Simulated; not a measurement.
**Sc on Nb(100): change of the work function**

Aim: the work function of Nb(100) at several coverages of Sc (bridge site), and the dipole that each adsorbate carries.

Main program and level: unnamed code; plane-wave DFT, PBEsol, built-in PAW.

## (1) The structure

The cell holds 5 atoms: 5 Nb. Its edges and angles: a = 3.300 Å, b = 3.300 Å, c = 24.600 Å, α = 90.0°, β = 90.0°, γ = 90.0°. Vacuum lies along c.

## (2) The clean slab

The bare slab comes first, as the zero from which every change is counted. The two lowest layers are held at bulk places and the upper ones relax. The dipole correction removes the false field that a one-sided slab makes across the periodic vacuum, so each face gets a flat vacuum level of its own.

input.yaml

```yaml
crystal:
  lattice:
    - [3.3, 0.0, 0.0]
    - [0.0, 3.3, 0.0]
    - [0.0, 0.0, 24.6]
  atoms:
    - { symbol: Nb, position: [0.0, 0.0, 0.3658536585] }
    - { symbol: Nb, position: [0.5, 0.5, 0.4329268293] }
    - { symbol: Nb, position: [0.0, 0.0, 0.5] }
    - { symbol: Nb, position: [0.5, 0.5, 0.5670731707] }
    - { symbol: Nb, position: [0.0, 0.0, 0.6341463415] }
kpoints:
  mp_grid: { grid: [9, 9, 1] }
hamiltonian:
  xc: pbesol
scf:
  occupations: { method: fermi_dirac, width: 0.1 }
  convergence: { dr2_threshold: 1.0e-08 }
efield:
  axis: 3
  dipole_correction: true
  ramp_position: 0.97
  ramp_width: 0.06
relax:
  f_tol: 0.02
  max_steps: 60
  constraints: [{ sites: [0, 1] }]
output:
  write_potential: true
  write_density: true
  volumetric_format: npy
```

The run is started by

```console
> dft run input.yaml --threads 4 --pin off --max-ram 12288MiB --backend cpu --events-out ev --progress --plain --runs-dir out
```

Numbers of over 12 decimals in the logs are rounded to 6 here.

The program printed:

```text
Engine: dft, x86_64-unknown-linux-gnu
Pseudopotentials: kind: paw
Pseudopotential: Nb, paw, valence charge 13, recommended cutoff 420 eV (normal), Nb.paw
Functional definition: PBEsol
  exchange = pbesol_x
  correlation = pbesol_c
Crystal: 5 atoms, lattice volume = 267.894 Å³
Basis set: ecut = 420 eV, 5307 PW (Γ), exchange–correlation on 48×48×360 points (8 copies of the dense FFT grid, shifted against one another)
Bands: 39, of which v1, the nominal top of the filled ones, is band 33 counted from 1 (32 counted from 0)
Symmetry: 8 space group operations
k-points: 15 of 81
Non-local potential: Nb, projectors of the file, l = 0: 3, l = 1: 2, l = 2: 2, l = 3: 1
PAW form: soft (Blöchl's): semilocal exchange-correlation on the pseudo side does not see the compensation charge
PAW frozen core: Nb, regenerated for the run's functional, and the local potential with it (the file was generated under x = pbe(κ = 0.804, μ = 0.219515), c = pbe(β = 0.066725))
PAW one-centre angular grid: Nb, 590 points (default); XC on 64 Gauss nodes
Initial density: superposition of atomic densities (neutral atoms: chi_scale 0, normalization atom), corrected by the library's trained network
Initial wavefunctions: pseudopotential atomic-orbital guess
Functional: x = pbesol(κ = 0.804, μ = 0.123457), c = pbesol(β = 0.046)
SCF iter   1: F=—  HF=-22473.511659 eV  |F-HF|=—  |Δ(HF+E_count)|=         —  Δρ=9.01e-3  dr2=2.90e0  ethr=1.77e-3  p=0.000 e·Å  D=1.73e-13 V/Å  ΔV_dip=-0.00 eV  dr2_dipole=3.56e-7  V_vac-E_F(+/−)=4.07/4.07 eV  ⟨swp⟩=8.5  Hψ=2756  notcnv=0
efield: sawtooth ramp at fractional position 0.9700 (set: `efield.ramp_position`, or a place that a band, a saddle search or an elastic batch's reference lends), width 0.0600; the density the first Hamiltonian is built on has a dipole p = 0.000 e·Å; the dipole correction subtracts the counter field D = 1.73e-13 V/Å, which shifts the + side's vacuum level by -0.00 eV against the − side's; the planar-averaged density in the ramp window peaks in size at 1.6e-5 e/Å³
preconditioner: auto → LDOS  [metal: Δε(μ)=0.052 eV  Ē_g=2.917 eV  σ=0.100 eV  W_gap=0.13  n_scr=44 (ndim 8)  ℏωp=11.3 eV  f_vac=0.572  D(μ)=6.66/eV (n_scr^D=44)  β→1.0]
SCF iter   2: F=—  HF=-22473.423883 eV  |F-HF|=—  |Δ(HF+E_count)|=   8.78e-2  Δρ=4.75e-3  dr2=6.42e-1  ethr=1.77e-3  p=0.000 e·Å  D=2.26e-5 V/Å  ΔV_dip=-0.00 eV  dr2_dipole=7.81e-7  V_vac-E_F(+/−)=3.72/3.72 eV  ⟨swp⟩=2.5  Hψ=803  notcnv=0
SCF iter   3: F=—  HF=-22473.403851 eV  |F-HF|=—  |Δ(HF+E_count)|=   2.00e-2  Δρ=6.80e-4  dr2=4.11e-3  ethr=9.87e-4  p=0.000 e·Å  D=4.38e-6 V/Å  ΔV_dip=-0.00 eV  dr2_dipole=5.34e-8  V_vac-E_F(+/−)=3.81/3.81 eV  ⟨swp⟩=1.9  Hψ=673  notcnv=0
SCF iter   4: F=—  HF=-22473.404949 eV  |F-HF|=—  |Δ(HF+E_count)|=   1.10e-3  Δρ=2.74e-4  dr2=4.55e-4  ethr=6.32e-6  p=0.000 e·Å  D=1.96e-6 V/Å  ΔV_dip=-0.00 eV  dr2_dipole=2.08e-9  V_vac-E_F(+/−)=3.79/3.79 eV  ⟨swp⟩=2.3  Hψ=796  notcnv=0
SCF iter   5: F=—  HF=-22473.404960 eV  |F-HF|=—  |Δ(HF+E_count)|=   1.12e-5  Δρ=1.02e-4  dr2=6.68e-5  ethr=7.00e-7  p=0.000 e·Å  D=8.25e-7 V/Å  ΔV_dip=-0.00 eV  dr2_dipole=6.00e-12  V_vac-E_F(+/−)=3.80/3.80 eV  ⟨swp⟩=2.1  Hψ=805  notcnv=0
SCF iter   6: F=—  HF=-22473.404949 eV  |F-HF|=—  |Δ(HF+E_count)|=   1.09e-5  Δρ=2.88e-5  dr2=1.60e-5  ethr=1.03e-7  p=0.000 e·Å  D=5.64e-7 V/Å  ΔV_dip=-0.00 eV  dr2_dipole=4.92e-12  V_vac-E_F(+/−)=3.80/3.80 eV  ⟨swp⟩=2.3  Hψ=777  notcnv=0
SCF iter   7: F=—  HF=-22473.404945 eV  |F-HF|=—  |Δ(HF+E_count)|=   3.62e-6  Δρ=1.10e-5  dr2=1.72e-6  ethr=2.45e-8  p=0.000 e·Å  D=2.23e-7 V/Å  ΔV_dip=-0.00 eV  dr2_dipole=1.64e-13  V_vac-E_F(+/−)=3.80/3.80 eV  ⟨swp⟩=2.0  Hψ=747  notcnv=0
SCF iter   8: F=—  HF=-22473.405031 eV  |F-HF|=—  |Δ(HF+E_count)|=   8.58e-5  Δρ=4.13e-6  dr2=1.81e-7  ethr=2.64e-9  p=0.000 e·Å  D=8.86e-8 V/Å  ΔV_dip=-0.00 eV  dr2_dipole=1.68e-14  V_vac-E_F(+/−)=3.80/3.80 eV  ⟨swp⟩=2.1  Hψ=784  notcnv=0
SCF iter   9: F=—  HF=-22473.405031 eV  |F-HF|=—  |Δ(HF+E_count)|=   5.46e-8  Δρ=1.91e-6  dr2=3.21e-8  ethr=2.78e-10  p=0.000 e·Å  D=3.73e-8 V/Å  ΔV_dip=-0.00 eV  dr2_dipole=4.55e-14  V_vac-E_F(+/−)=3.80/3.80 eV  ⟨swp⟩=2.3  Hψ=998  notcnv=0
SCF iter  10: F=-22473.405031 eV  HF=-22473.405031 eV  |F-HF|=2.12e-9  |Δ(HF+E_count)|=   4.06e-9  Δρ=5.31e-7  dr2=1.69e-9  ethr=1.54e-11  p=0.000 e·Å  D=9.05e-9 V/Å  ΔV_dip=-0.00 eV  dr2_dipole=4.03e-15  V_vac-E_F(+/−)=3.80/3.80 eV  ⟨swp⟩=9.7  Hψ=4177  notcnv=0
SCF 1 converged in 10 iterations: F = -22473.405031 eV  dr2 = 1.69e-9
  greatest PAW one-centre occupation: 0.998 electrons in one spin orbital (limit 2), on the Nb atom at site 1 (counted from 0), in its partial waves of l = 0
relax step   1: F+E_penalty+E_count = -22473.40503133 eV  Δ(F+E_penalty+E_count) = +0.000e0 eV  max|allowed force component| = 1.526e0 eV/Å  Δτ_max = 0.0000 Å  (10 SCF iters, accepted)
Initial density: handed on by an earlier stage of this run
Initial wavefunctions: those handed on with the density
iter 1 solved again at ethr=2.81e-3 eV; its pass at ethr=3.10e-3 eV (dr2=1.83e0 eV) is discarded
SCF iter   1: F=—  HF=-22473.719217 eV  |F-HF|=—  |Δ(HF+E_count)|=         —  Δρ=1.28e-2  dr2=2.32e0  ethr=2.81e-3  p=0.000 e·Å  D=3.48e-8 V/Å  ΔV_dip=-0.00 eV  dr2_dipole=4.40e-1  V_vac-E_F(+/−)=3.88/3.88 eV  ⟨swp⟩=1.0  Hψ=2163  notcnv=0
efield: sawtooth ramp at fractional position 0.9700 (set: `efield.ramp_position`, or a place that a band, a saddle search or an elastic batch's reference lends), width 0.0600; the density the first Hamiltonian is built on has a dipole p = 0.000 e·Å; the dipole correction subtracts the counter field D = 3.48e-8 V/Å, which shifts the + side's vacuum level by -0.00 eV against the − side's; the planar-averaged density in the ramp window peaks in size at 3.3e-7 e/Å³
preconditioner: auto → LDOS  [metal: Δε(μ)=0.037 eV  Ē_g=2.945 eV  σ=0.100 eV  W_gap=0.09  n_scr=44 (ndim 8)  ℏωp=11.3 eV  f_vac=0.575  D(μ)=6.26/eV (n_scr^D=44)  β→1.0]
SCF iter   2: F=—  HF=-22473.609873 eV  |F-HF|=—  |Δ(HF+E_count)|=   1.09e-1  Δρ=5.74e-3  dr2=1.94e-1  ethr=2.81e-3  p=0.008 e·Å  D=5.10e-3 V/Å  ΔV_dip=-0.13 eV  dr2_dipole=5.28e-3  V_vac-E_F(+/−)=3.71/3.83 eV  ⟨swp⟩=2.0  Hψ=830  notcnv=0
SCF iter   3: F=—  HF=-22473.590238 eV  |F-HF|=—  |Δ(HF+E_count)|=   1.96e-2  Δρ=1.89e-3  dr2=3.63e-2  ethr=2.99e-4  p=0.006 e·Å  D=4.31e-3 V/Å  ΔV_dip=-0.11 eV  dr2_dipole=2.25e-3  V_vac-E_F(+/−)=3.72/3.83 eV  ⟨swp⟩=2.4  Hψ=950  notcnv=0
[...]
SCF iter   5: F=—  HF=-22473.611867 eV  |F-HF|=—  |Δ(HF+E_count)|=   6.31e-4  Δρ=1.35e-4  dr2=1.47e-4  ethr=1.74e-6  p=0.011 e·Å  D=7.25e-3 V/Å  ΔV_dip=-0.18 eV  dr2_dipole=3.34e-5  V_vac-E_F(+/−)=3.64/3.82 eV  ⟨swp⟩=2.7  Hψ=1013  notcnv=0
SCF iter   6: F=—  HF=-22473.611894 eV  |F-HF|=—  |Δ(HF+E_count)|=   2.67e-5  Δρ=5.45e-5  dr2=4.08e-5  ethr=2.26e-7  p=0.009 e·Å  D=6.08e-3 V/Å  ΔV_dip=-0.15 eV  dr2_dipole=1.11e-5  V_vac-E_F(+/−)=3.67/3.82 eV  ⟨swp⟩=2.1  Hψ=774  notcnv=0
SCF iter   7: F=—  HF=-22473.611882 eV  |F-HF|=—  |Δ(HF+E_count)|=   1.18e-5  Δρ=1.55e-5  dr2=3.41e-6  ethr=6.28e-8  p=0.008 e·Å  D=5.48e-3 V/Å  ΔV_dip=-0.13 eV  dr2_dipole=2.07e-8  V_vac-E_F(+/−)=3.68/3.82 eV  ⟨swp⟩=2.0  Hψ=730  notcnv=0
SCF iter   8: F=—  HF=-22473.611965 eV  |F-HF|=—  |Δ(HF+E_count)|=   8.29e-5  Δρ=5.36e-6  dr2=1.66e-7  ethr=5.24e-9  p=0.008 e·Å  D=5.36e-3 V/Å  ΔV_dip=-0.13 eV  dr2_dipole=3.93e-9  V_vac-E_F(+/−)=3.68/3.82 eV  ⟨swp⟩=2.0  Hψ=835  notcnv=0
SCF iter   9: F=—  HF=-22473.611965 eV  |F-HF|=—  |Δ(HF+E_count)|=   1.88e-7  Δρ=2.62e-6  dr2=6.54e-8  ethr=2.56e-10  p=0.008 e·Å  D=5.32e-3 V/Å  ΔV_dip=-0.13 eV  dr2_dipole=5.54e-9  V_vac-E_F(+/−)=3.69/3.82 eV  ⟨swp⟩=2.6  Hψ=1073  notcnv=0
SCF iter  10: F=-22473.611965 eV  HF=-22473.611965 eV  |F-HF|=4.33e-9  |Δ(HF+E_count)|=   1.57e-8  Δρ=7.19e-7  dr2=7.21e-9  ethr=1.54e-11  p=0.008 e·Å  D=5.31e-3 V/Å  ΔV_dip=-0.13 eV  dr2_dipole=8.68e-10  V_vac-E_F(+/−)=3.69/3.82 eV  ⟨swp⟩=8.3  Hψ=4312  notcnv=0
SCF 3 converged in 10 iterations: F = -22473.611965 eV  dr2 = 7.21e-9
relax step   3: F+E_penalty+E_count = -22473.61196540 eV  Δ(F+E_penalty+E_count) = -2.474e-2 eV  max|allowed force component| = 3.585e-1 eV/Å  Δτ_max = 0.1942 Å  (10 SCF iters, accepted)
[...]
relax step   4: F+E_penalty+E_count = -22473.62617846 eV  Δ(F+E_penalty+E_count) = -1.421e-2 eV  max|allowed force component| = 4.847e-2 eV/Å  Δτ_max = 0.0768 Å  (10 SCF iters, accepted)
SCF iter   1: F=—  HF=-22473.626341 eV  |F-HF|=—  |Δ(HF+E_count)|=         —  Δρ=3.93e-4  dr2=1.23e-3  ethr=7.86e-5  p=0.008 e·Å  D=5.59e-3 V/Å  ΔV_dip=-0.14 eV  dr2_dipole=3.01e-5  V_vac-E_F(+/−)=3.68/3.81 eV  ⟨swp⟩=1.3  Hψ=833  notcnv=0
efield: sawtooth ramp at fractional position 0.9700 (set: `efield.ramp_position`, or a place that a band, a saddle search or an elastic batch's reference lends), width 0.0600; the density the first Hamiltonian is built on has a dipole p = 0.008 e·Å; the dipole correction subtracts the counter field D = 5.59e-3 V/Å, which shifts the + side's vacuum level by -0.14 eV against the − side's; the planar-averaged density in the ramp window peaks in size at 2.0e-7 e/Å³
preconditioner: auto → LDOS  [metal: Δε(μ)=0.028 eV  Ē_g=2.947 eV  σ=0.100 eV  W_gap=0.07  n_scr=44 (ndim 8)  ℏωp=11.3 eV  f_vac=0.580  D(μ)=6.02/eV (n_scr^D=34)  β→1.0]
SCF iter   2: F=—  HF=-22473.626270 eV  |F-HF|=—  |Δ(HF+E_count)|=   7.15e-5  Δρ=1.52e-4  dr2=2.34e-4  ethr=1.90e-6  p=0.009 e·Å  D=5.78e-3 V/Å  ΔV_dip=-0.14 eV  dr2_dipole=1.95e-6  V_vac-E_F(+/−)=3.67/3.81 eV  ⟨swp⟩=2.0  Hψ=757  notcnv=0
SCF iter   3: F=—  HF=-22473.626261 eV  |F-HF|=—  |Δ(HF+E_count)|=   8.62e-6  Δρ=4.20e-5  dr2=2.34e-5  ethr=3.60e-7  p=0.008 e·Å  D=5.66e-3 V/Å  ΔV_dip=-0.14 eV  dr2_dipole=1.92e-6  V_vac-E_F(+/−)=3.67/3.81 eV  ⟨swp⟩=2.0  Hψ=777  notcnv=0
SCF iter   4: F=—  HF=-22473.626241 eV  |F-HF|=—  |Δ(HF+E_count)|=   2.03e-5  Δρ=1.32e-5  dr2=1.54e-6  ethr=3.60e-8  p=0.008 e·Å  D=5.67e-3 V/Å  ΔV_dip=-0.14 eV  dr2_dipole=2.51e-7  V_vac-E_F(+/−)=3.67/3.81 eV  ⟨swp⟩=2.6  Hψ=815  notcnv=0
SCF iter   5: F=—  HF=-22473.626328 eV  |F-HF|=—  |Δ(HF+E_count)|=   8.75e-5  Δρ=3.06e-6  dr2=5.73e-8  ethr=2.37e-9  p=0.008 e·Å  D=5.66e-3 V/Å  ΔV_dip=-0.14 eV  dr2_dipole=1.05e-8  V_vac-E_F(+/−)=3.67/3.81 eV  ⟨swp⟩=2.3  Hψ=822  notcnv=0
SCF iter   6: F=—  HF=-22473.626328 eV  |F-HF|=—  |Δ(HF+E_count)|=   2.14e-8  Δρ=1.73e-6  dr2=4.11e-8  ethr=1.54e-11  p=0.008 e·Å  D=5.65e-3 V/Å  ΔV_dip=-0.14 eV  dr2_dipole=8.77e-9  V_vac-E_F(+/−)=3.67/3.81 eV  ⟨swp⟩=10.1  Hψ=4386  notcnv=0
SCF iter   7: F=-22473.626328 eV  HF=-22473.626328 eV  |F-HF|=4.35e-9  |Δ(HF+E_count)|=   3.07e-9  Δρ=5.62e-7  dr2=5.04e-9  ethr=1.54e-11  p=0.008 e·Å  D=5.64e-3 V/Å  ΔV_dip=-0.14 eV  dr2_dipole=4.10e-10  V_vac-E_F(+/−)=3.67/3.81 eV  ⟨swp⟩=8.1  Hψ=3804  notcnv=0
SCF 5 converged in 7 iterations: F = -22473.626328 eV  dr2 = 5.04e-9
relax step   5: F+E_penalty+E_count = -22473.62632810 eV  Δ(F+E_penalty+E_count) = -1.496e-4 eV  max|allowed force component| = 3.234e-3 eV/Å  Δτ_max = 0.0070 Å  (7 SCF iters, accepted)
NSCF: frozen V_eff on 15 k-points
the band table was solved once a step of the walk had ended and its energy, with any forces and stress, was formed, with the checks that follow a solve (2542 applications of the Hamiltonian). They found nothing against the state; the energy, forces and stress were not computed again (output.eigenvalues in the input reference)
WARN: The output density's exchange-correlation potential varies sharply where the density is thin. Do not read a vacuum level from v_tot or v_xc, or from such a field of the output density. On a cell that repeats whose density bears no net charge and no dipole along the vacuum's axis use v_es (v_loc + v_h of the components); under efield.dipole_correction with no amplitude use v_es + v_field, which holds any externa [...]
SCF converged after 7 iterations
Free energy (F): -22473.626328 eV
Harris-Foulkes:  -22473.626328 eV  (|F-HF|=4.35e-9)
Internal energy: -22473.424150 eV  (E = F + TS)
E sigma→0 (E₀):  -22473.525239 eV
Entropy (-TS):   -0.202178 eV (-40.436 meV/atom)
Fermi energy:    3.637517 eV
Dipole field:    D = 0.005615 V/Å  (p = 0.008313 e·Å, saw-weighted, corrected)
Work function:   Φ+ = 3.6742 eV   Φ− = 3.8123 eV
Levels:          The Fermi level and band energies are counted from a zero that moves with the ramp; work functions are not
--- Per-component energies (eV) ---
  E_band       = -1268.992309
  E_kinetic    = 1968.975361
  E_local      = -69726.841118  (includes V_loc(G=0)·N_el)
  E_nonlocal   = 611.343034
  E_hartree    = 33739.469852
  E_xc         = -867.452086
  E_vxc        = -1055.938499  (∫ρ·V_xc dr)
  E_paw        = -15089.626490  (= ΣΔE_a)
  E_vpaw       = -545.509193  (= ΣTr[D̂ρ^β])
  E_aug_tail   = 0.000031  (compensation charges beyond the density's cutoff)
  E_efield     = 0.000023  (sawtooth field / dipole correction)
  E_vefield    = 0.026661  (∫n·V_field dr)
  E_ewald      = 26889.763698
  E_core_change = 0.943545  (= ΣΔE_core)
  E_smearing   = -0.202178  (= −TS)
  E_closure    = 0.000000  (closes the sum)
  Σ components = -22473.626328   (vs F -22473.626328, Δ=0.00e0)
--- Forces (eV/Å), atoms counted from 1 ---
  atom   1  Nb     0.00000000     0.00000000     1.60318370
  atom   2  Nb    -0.00000000     0.00000000    -1.60148581
  atom   3  Nb    -0.00000000     0.00000000    -0.00202343
  atom   4  Nb     0.00000000     0.00000000     0.00323434
  atom   5  Nb    -0.00000000     0.00000000    -0.00287454
  max |Σ_I F_I| component: 3.43e-5 eV/Å
--- Band table (eV; the first three rows and the last of 15) ---
  k-point 0: bands = [... 29 lower, 3.7521, 3.8363, 3.8363, 3.8531, 4.0340, 4.0340, 4.4733, 4.4766, ... 2 higher]
  k-point 1: bands = [... 29 lower, 3.3764, 3.4757, 3.6906, 3.8895, 3.9651, 4.1831, 4.2096, 4.5579, ... 2 higher]
  k-point 2: bands = [... 29 lower, 2.8691, 3.0313, 3.4597, 3.5397, 3.8970, 4.0019, 4.7168, 5.1055, ... 2 higher]
  k-point 14: bands = [... 29 lower, 2.6143, 2.6792, 3.5557, 3.6649, 5.4604, 5.4881, 5.7407, 5.7924, ... 2 higher]
--- Relaxed structure (5 steps of the walk, 5 accepted, 0 SCFs on fresh bases) ---
  F+E_penalty+E_count = -22473.62632810 eV   max|allowed force component| = 3.234e-3 eV/Å
  atoms:
    - { symbol: Nb, position: [0.0, 0.0, 0.365854] }
    - { symbol: Nb, position: [0.5, 0.5, 0.432927] }
    - { symbol: Nb, position: [0, 0.0, 0.498002] }
    - { symbol: Nb, position: [0.5, 0.5, 0.565796] }
    - { symbol: Nb, position: [0, 0.0, 0.622601] }
```

Run time: 28 s. Hardware: 4 threads of Intel Xeon Platinum 8259CL at 2.50GHz (Skylake/Cascade Lake), shared host; peak memory 0.67 GiB.

Step by step:

```csv
step,energy less that of the first step (eV),largest force component (eV/Å)
1,0.0000,1.5261
2,-0.1822,0.7128
3,-0.2069,0.3585
4,-0.2211,0.0485
5,-0.2213,0.0032
```

Forces are held to the 8 operations that the run works with; a distortion that breaks them can't arise in this run.

The atoms that moved most (Å):

```csv
atom,dx,dy,dz,length
Nb5,0.000,0.000,-0.284,0.284
Nb3,0.000,0.000,-0.049,0.049
Nb4,0.000,0.000,-0.031,0.031
```

The relaxed structure:

```xyz
5
Lattice="3.3000 0.0000 0.0000 0.0000 3.3000 0.0000 0.0000 0.0000 24.6000" Properties=species:S:1:pos:R:3
Nb    0.0000    0.0000    9.0000
Nb    1.6500    1.6500   10.6500
Nb    0.0000    0.0000   12.2508
Nb    1.6500    1.6500   13.9186
Nb    0.0000    0.0000   15.3160
```

This step gave:

```yaml
energy_at_zero_smearing: -22473.5252 eV
work_function_upper_face: 3.674 eV
work_function_lower_face: 3.812 eV
dipole_along_the_normal: 0.008313 e·Å
step_between_the_vacuum_levels: -0.1381 eV
```

Running mean over 1.65 Å of the planar mean; the ramp of the sawtooth is left out. The electron's electrostatic potential energy less the Fermi level by z:

z (Å), electron's electrostatic potential energy less the Fermi level (eV) and a bar from the least value:
```
      3.5        3.8 ##############################
      4.0        3.8 ##############################
      4.5        3.8 ##############################
      5.0        3.8 ##############################
      5.5        3.8 ##############################
      6.0        3.7 ##############################
      6.5        3.5 #############################
      7.0        3.0 #############################
      7.5        1.4 ##########################
      8.0       -2.7 ###################
      8.5       -7.8 ##########
      9.0      -10.5 #####
      9.5      -11.0 ####
     10.0      -10.9 ####
     10.5      -10.9 ####
     11.0      -11.2 ####
     11.5      -11.5 ###
     12.0      -11.3 ####
     12.5      -11.0 ####
     13.0      -10.8 #####
     13.5      -11.0 ####
     14.0      -12.1 ##
     14.5      -13.4 
     15.0      -12.9 #
     15.5      -10.4 #####
     16.0       -6.0 #############
     16.5       -0.9 ######################
     17.0        2.1 ###########################
     17.5        3.2 #############################
     18.0        3.5 #############################
     18.5        3.6 ##############################
     19.0        3.7 ##############################
     19.5        3.7 ##############################
     20.0        3.7 ##############################
     20.5        3.7 ##############################
     21.0        3.7 ##############################
     21.5        3.7 ##############################
```

The relaxation took 5 steps and lowered the energy by 0.22 eV; the largest force on the free atoms ends at 0.0032 eV/Å.

The work function of the upper face is 3.67 eV.

(Part 1 of 5 ends here.)

[Logs are printed without paths, hosts, clocks, repeated set-up lines and the standing remarks that a program may print on its own settings, such as how far it seeks lower states.]

[Hosts, paths, dates, database ids (printed as entryN), source tags and the programs' standing remarks are cut or masked in the printed files.]

[Maps of the electrostatic potential energy from the program leave out the sawtooth potential of an applied field or a dipole correction, so their vacuum need not be flat; planar profiles and work functions include it.]
